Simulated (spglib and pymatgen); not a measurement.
# Rb2NbAgSe4 in Fddd

Space group Fddd, origin choice 1 (No. 70); a = 6.1555 Å, b = 14.3671 Å, c = 24.9354 Å, α = β = γ = 90.00°

```csv
atom,site,symmetry,x,y,z
Rb,16g,..2,0.0000,0.0000,0.3196
Nb,8b,222,0.5000,0.5000,0.5000
Ag,8a,222,0.0000,0.0000,0.0000
Se,32h,1,0.2807,0.1012,0.0572
```

**Question.** Decompose the zone-centre vibrations into irreducible representations and say which are IR or Raman active.

**Answer.** Point group mmm, 16 atoms in the primitive cell, 48 modes. Γ = 4Ag + 6B1g + 7B2g + 7B3g + 4Au + 6B1u + 7B2u + 7B3u. Acoustic: B1u + B2u + B3u. IR active: 5B1u + 6B2u + 6B3u. Raman active: 4Ag + 6B1g + 7B2g + 7B3g. Silent: 4Au. (Labels as in phonopy's character tables, standard setting.)

Coordinates from mp-9764 of the Materials Project (computed, not measured). (spglib and pymatgen; tolerance 0.01 Å.)
